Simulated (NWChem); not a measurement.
System: C3H6Si; SMILES C#CC[SiH3]

Program: NWChem. Pople sets run with spherical d functions. Coordinates come from a B3LYP/6-31G* (spherical d) optimisation. Level: B3LYP/6-31G* with SMD (1 M gas to 1 M solution), gas-phase geometry. Reactions with the solvent are ignored.

For solvent water:

```yaml
solvation free energy (kcal/mol): 0.6
cavity-dispersion-structure term (kcal/mol): 4.7
dipole in solution (D): 1.03
```

What are these values for solvent toluene?

The solvation free energy (kcal/mol) comes out as -2.6, the cavity-dispersion-structure term (kcal/mol) comes out as -0.4 and the dipole in solution (D) comes out as 0.83.
